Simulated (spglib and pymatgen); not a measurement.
```cif
data_Ni6O18Pb6
_chemical_formula_sum 'Ni6 Pb6 O18'
_space_group_name_H-M_alt 'R3c :H'
_space_group_IT_number 161
_space_group_name_Hall 'R 3 -2"c'
_cell_length_a 5.39202
_cell_length_b 5.39202
_cell_length_c 14.01709
_cell_angle_alpha 90.000
_cell_angle_beta 90.000
_cell_angle_gamma 120.000
loop_
_atom_site_label
_atom_site_type_symbol
_atom_site_symmetry_multiplicity
_atom_site_Wyckoff_symbol
_atom_site_fract_x
_atom_site_fract_y
_atom_site_fract_z
_atom_site_occupancy
Ni1 Ni 6 a 0.00000 0.00000 0.49823 1
Pb1 Pb 6 a 0.00000 0.00000 0.21389 1
O1 O 18 b 0.02133 0.38788 0.26294 1
```

Q: Do the factor-group analysis of the Γ-point phonons.

A: Point group 3m, 10 atoms in the primitive cell, 30 modes. Γ = 5A1 + 5A2 + 10E. Acoustic: A1 + E. IR active: 4A1 + 9E. Raman active: 4A1 + 9E. Silent: 5A2. (Labels as in phonopy's character tables, standard setting.)

Q: State what symmetry allows for the dielectric, piezoelectric and elastic tensors.

A: 
```
Quantity                                                                                              Result
------------------------  ----------------------------------------------------------------------------------
Point group                                                                                               3m
Centre of inversion                                                                                       no
Chiral (Sohncke) group                                                                                    no
Spontaneous polarisation                                                               allowed, components z
Dielectric tensor                                                      2 independent; non-zero ε11, ε22, ε33
Piezoelectric tensor                          4 independent; non-zero d15, d16, d21, d22, d24, d31, d32, d33
Elastic tensor            6 independent; non-zero C11, C12, C13, C14, C22, C23, C24, C33, C44, C55, C56, C66
```

(Cartesian frame: a along x, b in the xy plane; Voigt indices.)

Structure: Materials Project mp-1078668, relaxed with DFT. (spglib and pymatgen; tolerance 0.01 Å.)
